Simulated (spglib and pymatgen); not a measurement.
Space group Imma (No. 74); a = 5.7153 Å, b = 5.8164 Å, c = 9.0123 Å, α = β = γ = 90.00°

```json
[
 {"atom": "Li", "site": "4d", "symmetry": ".2/m.", "x": "0.2500", "y": "0.2500", "z": "0.7500"},
 {"atom": "V", "site": "4e", "symmetry": "mm2", "x": "0.0000", "y": "0.2500", "z": "0.3851"},
 {"atom": "Cu", "site": "4a", "symmetry": "2/m..", "x": "0.0000", "y": "0.0000", "z": "0.0000"},
 {"atom": "O", "site": "8i", "symmetry": ".m.", "x": "0.2347", "y": "0.2500", "z": "0.0002"},
 {"atom": "O", "site": "8h", "symmetry": "m..", "x": "0.0000", "y": "0.0121", "z": "0.2757"}
]
```

Decompose the zone-centre vibrations into irreducible representations and say which are IR or Raman active.

Point group mmm, 14 atoms in the primitive cell, 42 modes. Γ = 5Ag + 2B1g + 4B2g + 4B3g + 4Au + 9B1u + 7B2u + 7B3u. Acoustic: B1u + B2u + B3u. IR active: 8B1u + 6B2u + 6B3u. Raman active: 5Ag + 2B1g + 4B2g + 4B3g. Silent: 4Au. (Labels as in phonopy's character tables, standard setting.)

Structure: Materials Project mp-505131, relaxed with DFT. By spglib and pymatgen, symprec 0.01 Å.
